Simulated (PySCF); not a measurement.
Constitutional and geometric isomers with formula CH6O2Si. All species are isolated molecules in the gas phase. One relaxed conformer stands for each flexible species; it need not be the lowest. Strings in code marks are SMILES.

The S1–T1 gap (TDA) from two functionals at the same geometries (B3LYP-D3(BJ)/def2-TZVP), both in PySCF: PBE-D3(BJ)/def2-TZVP and ωB97X-D3(BJ)/def2-TZVP. Excitations are Tamm–Dancoff values on a coarser integration grid. The basis has no diffuse functions, so Rydberg states are missing or too high.

| species | PBE-D3(BJ)/def2-TZVP (eV) |
|---|---|
| `OC[SiH2]O` | 0.25 |
| `O([SiH2]O)C` (C–O–Si–O torsion -165°, O–Si–O–H torsion 55°) | 0.18 |
| `[SiH3]C(O)O` (H–O–C–Si torsion 176°, Si–C–O–H torsion 58°) | 0.31 |
| `[SiH](O)(O)C` (O–Si–O–H torsion 118°, O–Si–O–H torsion -51°) | 0.26 |

Problem. What does ωB97X-D3(BJ)/def2-TZVP give for each?

Solution. 
- `OC[SiH2]O`: 0.40
- `O([SiH2]O)C` (C–O–Si–O torsion -165°, O–Si–O–H torsion 55°): 0.34
- `[SiH3]C(O)O` (H–O–C–Si torsion 176°, Si–C–O–H torsion 58°): 0.41
- `[SiH](O)(O)C` (O–Si–O–H torsion 118°, O–Si–O–H torsion -51°): 0.38
Over these rows, drawn at random from the members with no instability flagged (it was tested for open shells, ions and some series alone), PBE minus ωB97X-D3(BJ): mean -0.13 eV, from -0.16 eV to -0.10 eV.
